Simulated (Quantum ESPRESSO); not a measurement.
```
CELL_PARAMETERS angstrom
      0.00000     4.95559     4.95559
      4.95559     0.00000     4.95559
      4.95559     4.95559     0.00000
ATOMIC_POSITIONS crystal
  Cs 0.75000 0.75000 0.75000
  Cs 0.25000 0.25000 0.25000
  Cs 0.50000 0.50000 0.50000
  Y  0.00000 0.00000 0.00000
  F  0.78176 0.21824 0.21824
  F  0.21824 0.78176 0.78176
  F  0.21824 0.78176 0.21824
  F  0.78176 0.21824 0.78176
  F  0.21824 0.21824 0.78176
  F  0.78176 0.78176 0.21824
```
The cell comes from the Materials Project (a computed structure). It is Cs3YF6 in Fm-3m; whether this form has been observed was not checked. Stability against distortions was not tested. The run has no spin polarisation.

A lattice sum over point charges, one formal value an element (Cs +1, Y +3, F -1), with no Sternheimer factor, costs far less than a self-consistent run. Taken along the main axis of each site's self-consistent tensor, it gives:

| site | V along that axis, point charges (a.u.) |
|---|---|
| F (atoms 5, 6, 7, 8, 9, 10) | 0.074 |

Task: How do the values of the PAW reconstruction of the field gradient on a scalar-relativistic PBE ground state (a modified build of Quantum ESPRESSO, JTH datasets) compare?

Result: 
```json
[
 {"site": "F", "Vzz, PAW (a.u.)": "-0.048", "PAW over point charges": "-0.7"}
]
```
Along that axis the sign differs on F.  Cores are frozen. Against all-electron runs on small test molecules, this scheme's |Vzz| missed by −6 to +4 % (−29 % in KF) on F.
